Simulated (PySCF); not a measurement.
Gas-phase reaction: SiHF ⇌ SiH + F

Method: PySCF energies plus ideal-gas RRHO corrections (1 bar). † marks an energy on the PBE0/def2-TZVP geometry and frequencies; other levels use their own. CCSD(T) freezes the core. 6-31G* has spherical d functions here. Open shells (unrestricted): SiH (multiplicity 2), F (multiplicity 2); the rest are closed-shell singlets. Spin-orbit splitting is ignored; it lowers the true energy and changes the entropy of SiH, F. SiHF: computed as isolated molecules; such fragments, hydroxides, amides, oligomers or adducts are transient or little studied in the gas. CCSD(T) isn't extrapolated to the basis-set limit. Warning, large T1 diagnostic: SiH (CCSD(T)/def2-TZVPP†).

```json
[
 {"level": "CCSD(T)/def2-SVP†", "ΔH°(298 K), kJ": "541"},
 {"level": "CCSD(T)/def2-TZVPP†", "ΔH°(298 K), kJ": "584"},
 {"level": "HF/6-31G*", "ΔH°(298 K), kJ": "406"},
 {"level": "HF/def2-TZVP†", "ΔH°(298 K), kJ": "423"},
 {"level": "PBE/def2-SVP", "ΔH°(298 K), kJ": "…"},
 {"level": "PBE0/def2-QZVP†", "ΔH°(298 K), kJ": "…"},
 {"level": "ωB97M-V/def2-TZVP†", "ΔH°(298 K), kJ": "…"}
]
```

Fill in the missing entries.


- PBE/def2-SVP, ΔH°(298 K), kJ: 598
- PBE0/def2-QZVP†, ΔH°(298 K), kJ: 584
- ωB97M-V/def2-TZVP†, ΔH°(298 K), kJ: 607
